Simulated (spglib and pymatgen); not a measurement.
Space group Cmcm (No. 63); a = 4.4343 Å, b = 16.3824 Å, c = 11.5532 Å, α = 90.00°, β = 90.00°, γ = 90.00°

```tsv
atom	site	symmetry	x	y	z
Cs	4c	m2m	0.0000	0.7449	0.2500
Pr	4a	2/m..	0.0000	0.0000	0.0000
Cd	4c	m2m	0.0000	0.4634	0.2500
Se	8f	m..	0.0000	0.3805	0.0542
Se	4c	m2m	0.0000	0.0619	0.2500
```

The cell is strained by -2 % along [001]; perpendicular directions and fractional coordinates are kept.

**Question.** What space group results, and how do the sites split?

**Answer.** Orthorhombic, point group mmm (order 8, from 8), Pearson symbol oS24. (No energy is implied.) Sites in one of the equivalent settings:

Space group Cmcm (No. 63); a = 4.434 Å, b = 16.382 Å, c = 11.322 Å, α = 90.00°, β = 90.00°, γ = 90.00°

| atom | site | symmetry | x | y | z |
|---|---|---|---|---|---|
| Cs | 4c | m2m | 0.0000 | 0.7449 | 0.2500 |
| Pr | 4a | 2/m.. | 0.0000 | 0.0000 | 0.0000 |
| Cd | 4c | m2m | 0.0000 | 0.4634 | 0.2500 |
| Se | 8f | m.. | 0.0000 | 0.3805 | 0.0542 |
| Se | 4c | m2m | 0.0000 | 0.0619 | 0.2500 |

Structure: Materials Project mp-11118, relaxed with DFT. Analysis: spglib and pymatgen, 0.01 Å.
